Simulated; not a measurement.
Short convergence ladders for TiAl (P4mm, 2 atoms in the cell)

```
CELL_PARAMETERS angstrom
      2.84415     0.00000     0.00000
      0.00000     2.84415     0.00000
      0.00000     0.00000     4.09035
ATOMIC_POSITIONS crystal
  Ti 0.00000 0.00000 0.01222
  Al 0.50000 0.50000 0.50000
```

Base method: PBE (plane waves, PAW).

Base settings: basis.ecutwfc = 420 eV; kpoints.mp_grid.grid = 12 12 8; hamiltonian.xc = pbe; hamiltonian.pseudopotentials = {kind: paw} (the program's default PAW files); scf.occupations.method = gaussian; scf.occupations.width = 0.1 eV.

The count of work is k-points × plane waves × bands × iterations; it is no time. 

**The cutoff for other potential files**

Level: DFT, PBE, plane waves, harder PAW files (source: dft).

In this ladder: hamiltonian.pseudopotentials = {kind: paw, source: dft}.

The second cell is the first with its lattice scaled by 0.98.

The mesh stays at the base's, so the ladder's end is converged at best in this setting alone.

The first pressure column holds the program's estimate of the finite-basis (Pulay) stress, which hides part of the cutoff error; the other is without it.

Only quantities that move along the ladder and can be compared are tabulated.

| basis.ecutwfc | free energy less the last step's (meV/atom) | energy of the compressed cell less the first (meV/atom) | pressure (GPa) | pressure without the Pulay estimate (GPa) | largest difference of a force vector from the last step's (eV/Å) | count of work / last |
|---|---|---|---|---|---|---|
| 405 eV | 2110.11 | 6.32 | -2.81 | -114.02 | 0.025 | 0.11 |
| 495 eV | 326.85 | 7.42 | -2.10 | -24.87 | 0.010 | 0.15 |
| 630 eV | 12.36 | 8.58 | -2.02 | -3.39 | 0.000 | 0.21 |
| 765 eV | 0.48 | 8.69 | -2.00 | -2.02 | 0.000 | 0.28 |
| 900 eV | 0.32 | 8.69 | -2.00 | -2.01 | 0.000 | 0.35 |
| 1080 eV | 0.19 | 8.69 | -2.00 | -2.00 | 0.000 | 0.47 |
| 1350 eV | 0.09 | 8.69 | -2.00 | -2.00 | 0.000 | 0.65 |
| 1800 eV | 0.00 | 8.69 | -2.00 | -2.00 | 0.000 | 1.0 |

Coarsest basis.ecutwfc that holds the pressure within 0.5 GPa of the last step, with all finer ones: 495 eV, at 0.15 of the last step's count of work; the step before is off by 0.81 GPa.

Coarsest basis.ecutwfc that holds the pressure without the Pulay estimate within 0.5 GPa of the last step, with all finer ones: 765 eV, at 0.28 of the last step's count of work; the step before is off by 1.4 GPa.

Coarsest basis.ecutwfc that holds the energy of the compressed cell less the first within 0.5 meV/atom of the last step, with all finer ones: 630 eV, at 0.21 of the last step's count of work; the step before is off by 1.3 meV/atom.

The energy difference between the two cells stays within 1 meV/atom of the last step's from 630 eV on, the total only from 765 eV on: much of the error is common to both cells and cancels.

At the lowest cutoff the pressure without the Pulay estimate lies 112 GPa under the last step's, the usual sign of Pulay stress in an incomplete plane-wave basis.

**The cutoff for other potential files**

Level: DFT, PBE, plane waves, norm-conserving files (source: dft).

In this ladder: hamiltonian.pseudopotentials = {kind: nc, source: dft}.

The second cell is the first with its lattice scaled by 0.98.

The mesh stays at the base's, so the ladder's end is converged at best in this setting alone.

The first pressure column holds the program's estimate of the finite-basis (Pulay) stress, which hides part of the cutoff error; the other is without it.

Only quantities that move along the ladder and can be compared are tabulated.

| basis.ecutwfc | free energy less the last step's (meV/atom) | energy of the compressed cell less the first (meV/atom) | pressure (GPa) | pressure without the Pulay estimate (GPa) | largest difference of a force vector from the last step's (eV/Å) | count of work / last |
|---|---|---|---|---|---|---|
| 520 eV | 2728.67 | 35.13 | 2.30 | -70.61 | 0.018 | 0.14 |
| 635 eV | 1016.39 | 1.53 | -3.38 | -43.57 | 0.007 | 0.17 |
| 810 eV | 113.54 | 10.28 | -1.98 | -10.78 | 0.003 | 0.24 |
| 980 eV | 5.95 | 8.89 | -1.97 | -2.78 | 0.000 | 0.28 |
| 1155 eV | 0.37 | 8.66 | -2.00 | -2.01 | 0.000 | 0.40 |
| 1385 eV | 0.24 | 8.65 | -2.00 | -2.01 | 0.000 | 0.46 |
| 1730 eV | 0.12 | 8.65 | -2.00 | -2.01 | 0.000 | 0.74 |
| 2310 eV | 0.00 | 8.64 | -2.01 | -2.01 | 0.000 | 1.0 |

Coarsest basis.ecutwfc that holds the forces within 0.01 eV/Å of the last step, with all finer ones: 635 eV, at 0.17 of the last step's count of work; the step before is off by 0.018 eV/Å.

Coarsest basis.ecutwfc that holds the free energy within 0.5 meV/atom of the last step, with all finer ones: 1155 eV, at 0.40 of the last step's count of work; the step before is off by 6.0 meV/atom.

Coarsest basis.ecutwfc that holds the pressure within 0.05 GPa of the last step, with all finer ones: 810 eV, at 0.24 of the last step's count of work; the step before is off by 1.4 GPa.

The energy difference between the two cells stays within 1 meV/atom of the last step's from 980 eV on, the total only from 1155 eV on: much of the error is common to both cells and cancels.

At the lowest cutoff the pressure without the Pulay estimate lies 68.6 GPa under the last step's, the usual sign of Pulay stress in an incomplete plane-wave basis.

**The relaxed cell against the cutoff**

On TiAl (P4/mmm, 2 atoms in the cell): atoms on their sites.

In this ladder: relax = cell and atoms.

The mesh stays at the base's, so the ladder's end is converged at best in this setting alone.

Only quantities that move along the ladder and can be compared are tabulated.

| basis.ecutwfc | relaxed volume (Å³/atom) | relaxation steps |
|---|---|---|
| 210 eV | 17.061 | 48 |
| 250 eV | 16.345 | 21 |
| 295 eV | 16.220 | 9 |
| 355 eV | 16.231 | 6 |
| 420 eV | 16.240 | 4 |
| 505 eV | 16.239 | 4 |
| 630 eV | 16.239 | 4 |
| 840 eV | 16.239 | 4 |

Coarsest basis.ecutwfc that holds the relaxed volume within 0.016 Å³/atom of the last step, with all finer ones: 355 eV; the step before is off by 0.019 Å³/atom.

At the lowest cutoff the cell relaxes to a volume 5.1 % larger than at the highest. The program relaxes on a stress corrected for the finite basis.

On the base run: the starting cell has typed, rounded lattice constants, without a prior relaxation at this level. Its lattice was rescaled by up to half a per cent. One atom was moved a little off its site on purpose. Spin polarisation is off.

Keys are those of the program.
